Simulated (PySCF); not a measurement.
Gas-phase reaction: Ga(CH₃)₂Cl + C₂H₃Cl ⇌ GaCl₂ + 5 H + 4 CH

Method: PySCF energies plus ideal-gas RRHO corrections (1 bar). † marks an energy on the PBE0/def2-TZVP geometry and frequencies; other levels use their own. 6-31G* has spherical d functions here. Open shells (unrestricted): GaCl₂ (multiplicity 2), H (multiplicity 2), CH (multiplicity 2, electronic degeneracy 4); the rest are closed-shell singlets. Spin-orbit splitting is ignored; it lowers the true energy and changes the entropy of CH. B3LYP is the form with VWN-RPA correlation. Ga: all electrons, no relativistic terms. Methyl groups turn as free rotors in Ga(CH₃)₂Cl. Ga(CH₃)₂Cl, GaCl₂: computed as isolated molecules; such fragments, hydroxides, amides, oligomers or adducts are transient or little studied in the gas. The harmonic model lacks anharmonicity and excited electronic states, which grow with temperature; levels with a mode under 35 cm⁻¹ are left out. Soft modes under 120 cm⁻¹ make the harmonic entropy rough for GaCl₂. Warning, spin contamination: CH (PBE/def2-SVP, PBE0/def2-SVP†).

ΔH° and ΔS° at 298 K: B3LYP/6-31G* 3459 kJ, 991 J/K; PBE/def2-SVP 3562 kJ, 989 J/K; PBE0/def2-SVP† 3528 kJ, 989 J/K.

Q: With the heat capacities included, give log10 K (1 bar) at 1000, 1200, 1400, 2000, 2500 K from B3LYP/6-31G*, PBE/def2-SVP, PBE0/def2-SVP†.

A: 
| T (K) | B3LYP/6-31G* | PBE/def2-SVP | PBE0/def2-SVP† |
|---|---|---|---|
| 1000 | -126.6 | -132.2 | -130.3 |
| 1200 | -96.1 | -100.9 | -99.3 |
| 1400 | -74.3 | -78.5 | -77.0 |
| 2000 | -35.1 | -38.2 | -37.1 |
| 2500 | -16.9 | -19.4 | -18.5 |
